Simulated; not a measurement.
Input (RI-MP2/def2-TZVPPD):
A basis named .json is the Basis Set Exchange file of that set.

Input for the program:
```yaml
crystal:
  periodic: [false, false, false]
  atoms:
    - {symbol: Al, position_ang: [-0.00000000, -0.00000000, -0.68151076]}
    - {symbol: F, position_ang: [0.00000000, 0.00000000, 0.98440443]}
basis:
  gaussian:
    orbitals: def2-TZVPPD.json
    fitting: {mean_field: def2-universal-jkfit, correlation: def2-TZVPPD-RIFIT.json}
total_charge: -1
magnetization: {spin_polarized: true, initial_magnetization: 1}
correlation: {method: mp2, electrons: outside_noble_gas}
```

Output:

```
Functional definition: HF
integrals: 0.02 GiB planned
205 factors; integrals over basis functions are off by at most 1.6e0 eV
231 factors; integrals over basis functions are off by at most 5.4e-1 eV
mean field: 0.12 GiB planned
mean field evaluation 1: about -9287.8129 eV, gradient 2.4e1 eV
mean field evaluation 2: about -9289.2532 eV, gradient 1.9e1 eV
mean field evaluation 4: about -9290.1578 eV, gradient 8.7e-1 eV
mean field evaluation 8: about -9290.2373 eV, gradient 2.5e-1 eV
mean field evaluation 16: about -9290.2771 eV, gradient 3.6e-3 eV
mean field evaluation 32: about -9291.2759 eV, gradient 1.8e-6 eV
mean field evaluation 64: about -9290.2771 eV, gradient 2.2e-3 eV
mean field evaluation 96: about -9290.2725 eV, gradient 1.8e-1 eV
mean field -9291.27591972 eV, -341.4480921966 hartree, gradient 1.7e-6 eV, S^2 0.786395; 12 other end points of the search recorded, 0 dependent functions left out
6 core orbitals not correlated
reference -9291.27591972 eV, -341.4480921966 hartree; 6, 5 occupied and 76, 77 virtual orbitals, 231 factors
second order -8.60092196 eV of doubles, -0.00000000 eV of singles
Total energy: -9299.87684168 eV, -341.7641702489 hartree
```

This state (charge -1, doublet) is run at the relaxed geometry of the species with charge 0 and multiplicity 3.
